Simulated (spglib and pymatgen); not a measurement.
Space group Cmcm (No. 63); a = 6.425 Å, b = 6.929 Å, c = 6.090 Å, α = 90.00°, β = 90.00°, γ = 90.00°

```json
[
 {"atom": "Li", "site": "4c", "symmetry": "m2m", "x": "0.0000", "y": "0.5737", "z": "0.2500"},
 {"atom": "Ga", "site": "4c", "symmetry": "m2m", "x": "0.0000", "y": "0.1777", "z": "0.2500"},
 {"atom": "H", "site": "8f", "symmetry": "m..", "x": "0.0000", "y": "0.3242", "z": "0.0472"},
 {"atom": "H", "site": "8g", "symmetry": "..m", "x": "0.2006", "y": "0.0489", "z": "0.2500"}
]
```

Question: How many optical modes are there at Γ, of which symmetry, and which show in IR and Raman spectra?

Answer: Point group mmm, 12 atoms in the primitive cell, 36 modes. Γ = 6Ag + 5B1g + 2B2g + 5B3g + 2Au + 5B1u + 6B2u + 5B3u. Acoustic: B1u + B2u + B3u. IR active: 4B1u + 5B2u + 4B3u. Raman active: 6Ag + 5B1g + 2B2g + 5B3g. Silent: 2Au. (Labels as in phonopy's character tables, standard setting.)

The structure is the DFT-relaxed one (GGA, GGA+U or r2SCAN) of Materials Project entry mp-1095586. Worked out with spglib and pymatgen to 0.01 Å.
